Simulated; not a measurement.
# Input and output of a self-consistent single point for a sheet of TiTe (4 atoms in the cell) (unnamed code)

Method of the run: PBE (plane waves, PAW; the unnamed code).

Input:

Input for a build of the unnamed code from before 0.2:
```yaml
# TiTe
crystal:
  lattice:
    - [4.789068, 0.000000, 0.000000]
    - [0.000000, 4.789068, 0.000000]
    - [0.000000, 0.000000, 16.858005]
  atoms:
    - { symbol: Ti, position: [0.500000, 0.000000, 0.584767] }
    - { symbol: Ti, position: [0.000000, 0.500000, 0.415233] }
    - { symbol: Te, position: [0.000000, 0.000000, 0.500000] }
    - { symbol: Te, position: [0.500000, 0.500000, 0.500000] }
basis:
  ecutwfc: 420.0
kpoints:
  mp_grid: { grid: [5, 5, 1] }
hamiltonian:
  xc: pbe
  pseudopotentials: { kind: paw }
scf:
  occupations: { method: fermi_dirac, width: 0.1 }
output:
  forces: true
  eigenvalues: true
  stress: true
```

Output (repeated stretches shortened):

```
WARN dft: RAYON_NUM_THREADS=1 ignored (pool sized by the plan → 1); use --threads N
scf.n_bands auto-derived: 37, from the close of a first SCF at 34 (N_el = 56.0; filled up to band 28; 34 by the electrons, moments and atoms)
Pseudopotentials: kind: paw
Pseudopotential: Ti, paw, valence charge 12
Pseudopotential: Te, paw, valence charge 16
Crystal: 4 atoms, lattice volume = 386.641 Å³
Basis set: ecut = 420 eV, 7501 PW (Γ), exchange–correlation on 72×72×240 points (8 copies of the dense FFT grid, shifted against one another)
Bands: 34, of which v1, the nominal top of the filled ones, is band 28 counted from 1 (27 counted from 0)
Symmetry: 16 space group operations
Space group: P4/nmm (ITA 129), of the structure as read, at distance tolerance 7.3e-5 Å
k-points: 6 of 25
Initial density: superposition of atomic densities (neutral atoms: chi_scale 0, normalization atom), corrected by the library's trained network
Initial wavefunctions: pseudopotential atomic-orbital guess
Eigensolver: davidson
Functional: x = pbe(κ = 0.804, μ = 0.2195149727645171), c = pbe(β = 0.06672455060314922)
SCF iter   1: F=—  HF=-18956.314582 eV  |F-HF|=—  |Δ(HF+E_count)|=         —  Δρ=3.90e-3  dr2=6.75e-2  ethr=1.77e-3  ⟨swp⟩=7.3  Hψ=852  notcnv=0
all-band conjugate gradients solve this SCF's bands
preconditioner: auto → LDOS
SCF iter   2: F=—  HF=-18956.325283 eV  |F-HF|=—  |Δ(HF+E_count)|=   1.07e-2  Δρ=2.26e-3  dr2=2.26e-2  ethr=1.21e-4  ⟨swp⟩=2.5  Hψ=393  notcnv=0
SCF iter   3: F=—  HF=-18956.327188 eV  |F-HF|=—  |Δ(HF+E_count)|=   1.90e-3  Δρ=2.41e-3  dr2=2.10e-2  ethr=4.03e-5  ⟨swp⟩=2.0  Hψ=376  notcnv=0
SCF iter   4: F=—  HF=-18956.324587 eV  |F-HF|=—  |Δ(HF+E_count)|=   2.60e-3  Δρ=5.04e-4  dr2=1.62e-3  ethr=3.75e-5  ⟨swp⟩=2.2  Hψ=258  notcnv=0
SCF iter   5: F=—  HF=-18956.325107 eV  |F-HF|=—  |Δ(HF+E_count)|=   5.20e-4  Δρ=3.71e-4  dr2=4.13e-4  ethr=2.89e-6  ⟨swp⟩=2.0  Hψ=286  notcnv=0
SCF iter   6: F=—  HF=-18956.325117 eV  |F-HF|=—  |Δ(HF+E_count)|=   9.46e-6  Δρ=7.63e-5  dr2=3.24e-5  ethr=7.37e-7  ⟨swp⟩=2.0  Hψ=303  notcnv=0
SCF iter   7: F=—  HF=-18956.325127 eV  |F-HF|=—  |Δ(HF+E_count)|=   1.02e-5  Δρ=2.47e-5  dr2=4.04e-6  ethr=5.78e-8  ⟨swp⟩=2.3  Hψ=280  notcnv=0
SCF iter   8: F=—  HF=-18956.325131 eV  |F-HF|=—  |Δ(HF+E_count)|=   4.31e-6  Δρ=9.55e-6  dr2=3.99e-7  ethr=7.21e-9  ⟨swp⟩=3.2  Hψ=390  notcnv=0
SCF iter   9: F=-18956.325131 eV  HF=-18956.325131 eV  |F-HF|=5.49e-8  |Δ(HF+E_count)|=   2.68e-7  Δρ=2.54e-6  dr2=3.99e-8  ethr=1.79e-10  ⟨swp⟩=6.7  Hψ=861  notcnv=0
SCF 1, on 34 bands, converged in 9 iterations: F = -18956.325131 eV; the run's SCF on all bands comes behind
The result of the SCF on 34 bands, without a stress, told ahead of the SCF on all bands, whose result is the run's:
SCF converged after 9 iterations
Free energy (F): -18956.325131 eV
Harris-Foulkes:  -18956.325131 eV  (|F-HF|=5.49e-8)
Internal energy: -18955.812312 eV  (E = F + TS)
E sigma→0 (E₀):  -18956.068721 eV
Entropy (-TS):   -0.512820 eV (-128.205 meV/atom)
Fermi energy:    0.820743 eV
--- Per-component energies (eV) ---
  E_band       = -1424.830560
  E_kinetic    = 906.151662
  E_local      = -26123.731951  (includes V_loc(G=0)·N_el)
  E_nonlocal   = -595.228593
  E_hartree    = 12971.808755
  E_xc         = -439.745363
  E_vxc        = -447.167498  (∫ρ·V_xc dr)
  E_paw        = -11424.498978  (= ΣΔE_a)
  E_vpaw       = -1108.479661  (= ΣTr[D̂ρ^β])
  E_aug_tail   = -0.000125  (compensation charges beyond the density's cutoff)
  E_ewald      = 5749.432282
  E_smearing   = -0.512820  (= −TS)
  E_closure    = 0.000000  (closes the sum)
  Σ components = -18956.325131   (vs F -18956.325131, Δ=0.00e0)
--- Forces (eV/Å), atoms counted from 1 ---
  atom   1  Ti     0.00000000     0.00000000    -0.56508767
  atom   2  Ti     0.00000000     0.00000000     0.56508767
  atom   3  Te     0.00000000     0.00000000    -0.00000000
  atom   4  Te     0.00000000     0.00000000     0.00000000
  max |Σ_I F_I| component: 0.00e0 eV/Å
--- Band table (eV; the first three rows and the last of 6) ---
  k-point 0: bands = ["-56.6881", "-56.6879", "-36.4954", "-36.4902", "-36.4686", "-36.4673", "-36.4673", "-36.4571", "-36.4571", "-36.4530", "-36.4453", "-36.4342", "-33.0067", "-33.0067", "-33.0010", "-33.0010", "-32.9869", "-32.9757", "-12.2156", [...]
  k-point 1: bands = ["-56.6881", "-56.6879", "-36.4908", "-36.4884", "-36.4714", "-36.4662", "-36.4648", "-36.4581", "-36.4571", "-36.4511", "-36.4501", "-36.4358", "-33.0082", "-33.0060", "-33.0040", "-33.0015", "-32.9854", "-32.9768", "-12.0229", [...]
  k-point 2: bands = ["-56.6880", "-56.6879", "-36.4834", "-36.4785", "-36.4770", "-36.4636", "-36.4633", "-36.4608", "-36.4602", "-36.4579", "-36.4462", "-36.4404", "-33.0101", "-33.0087", "-33.0044", "-33.0027", "-32.9825", "-32.9794", "-11.4805", [...]
   [... lines left out ...]
Crystal: 4 atoms, lattice volume = 386.641 Å³
preconditioner: auto → LDOS
Free energy (F): -18956.325133 eV
Fermi energy:    0.820776 eV
   [... lines left out ...]
--- Stress (GPa, compression-positive) ---
        0.861900       0.000000       0.000000
        0.000000       0.861900       0.000000
        0.000000       0.000000      -0.669948
  P = ⅓ Tr σ = 0.3513 GPa (3.513 kbar)
  The stress holds the Pulay correction. Without it, at fixed plane waves, as pw.x and ABINIT print it: P = 0.3453 GPa
--- Band table (eV; the first three rows and the last of 6) ---
  k-point 0: bands = ["-56.6881", "-56.6879", "-36.4954", "-36.4901", "-36.4686", "-36.4672", "-36.4672", "-36.4571", "-36.4571", "-36.4530", "-36.4452", "-36.4341", "-33.0067", "-33.0067", "-33.0010", "-33.0010", "-32.9869", "-32.9757", "-12.2155", [...]
  k-point 1: bands = ["-56.6881", "-56.6879", "-36.4907", "-36.4883", "-36.4714", "-36.4662", "-36.4647", "-36.4581", "-36.4570", "-36.4510", "-36.4501", "-36.4358", "-33.0081", "-33.0060", "-33.0040", "-33.0015", "-32.9853", "-32.9768", "-12.0228", [...]
  k-point 2: bands = ["-56.6880", "-56.6879", "-36.4834", "-36.4784", "-36.4769", "-36.4636", "-36.4632", "-36.4608", "-36.4602", "-36.4578", "-36.4461", "-36.4403", "-33.0101", "-33.0087", "-33.0044", "-33.0027", "-32.9825", "-32.9794", "-11.4804", [...]
  k-point 5: bands = ["-56.6879", "-56.6879", "-36.4817", "-36.4797", "-36.4781", "-36.4737", "-36.4645", "-36.4635", "-36.4551", "-36.4542", "-36.4390", "-36.4369", "-33.0132", "-33.0129", "-33.0040", "-33.0033", "-32.9827", "-32.9817", "-11.0412", [...]
```

The run converged in 12 iterations.

The starting cell was generated: these elements placed on a structure prototype, without a prior relaxation; it need not be a known phase or ordering of this composition. Spin-orbit coupling is off. Spin polarisation is off, so a magnetic state, if there is one, cannot be reached.
